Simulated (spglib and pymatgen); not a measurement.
Space group Pnma (No. 62); a = 8.1341 Å, b = 6.0091 Å, c = 10.5742 Å, α = β = γ = 90.00°

```csv
atom,site,symmetry,x,y,z
Rb,4c,.m.,0.1597,0.2500,0.5941
Rb,4c,.m.,0.4844,0.2500,0.3141
Zn,4c,.m.,0.2404,0.2500,0.9173
H,8d,1,0.1860,0.5265,0.3472
H,4c,.m.,0.0387,0.2500,0.9082
H,4c,.m.,0.3059,0.2500,0.0652
```

The cell is strained by -2 % along [001]; perpendicular directions and fractional coordinates are kept.

Problem. What space group results, and how do the sites split?

Solution. Orthorhombic, point group mmm (order 8, from 8), Pearson symbol oP28. Geometry alone; nothing is said of energy. Sites in one of the equivalent settings:

Space group Pnma (No. 62); a = 8.1341 Å, b = 6.0091 Å, c = 10.3627 Å, α = β = γ = 90.00°

```csv
atom,site,symmetry,x,y,z
Rb,4c,.m.,0.1597,0.2500,0.5941
Rb,4c,.m.,0.4844,0.2500,0.3141
Zn,4c,.m.,0.2404,0.2500,0.9173
H,8d,1,0.1860,0.5265,0.3472
H,4c,.m.,0.0387,0.2500,0.9082
H,4c,.m.,0.3059,0.2500,0.0652
```

The structure is the DFT-relaxed one (GGA, GGA+U or r2SCAN) of Materials Project entry mp-697575. By spglib and pymatgen, symprec 0.01 Å.
